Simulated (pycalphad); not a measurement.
Effect of W content in Al-W

CALPHAD calculation (pycalphad, COST 507 light-alloy database (1999)), 1 atm. The database dates from 1999; later assessments differ in places, in temperatures and in the compounds included. Phase fractions are per mole of atoms.

Question: One of these alloys has its liquidus at 1629 K, its solidus at 969 K, and holds AL5W 0.80, AL12W 0.20 at 850 K. Which?
A. Al-14.85W (at.%)
B. Al-4.95W (at.%)
C. Al-9.9W (at.%)
D. Al-19.8W (at.%)
E. Al-2.48W (at.%)

Answer: A, Al-14.85W (at.%). The others: Al-2.48W (at.%), liquidus 1440, solidus 934; Al-4.95W (at.%), liquidus 1524, solidus 934; Al-9.9W (at.%), liquidus 1588, solidus 969; Al-19.8W (at.%), liquidus 1748, solidus 1150

Database names, with the compositions (at.%) that they take in these runs: AL5W: Al 83 W 17; AL12W: Al 92 W 8.
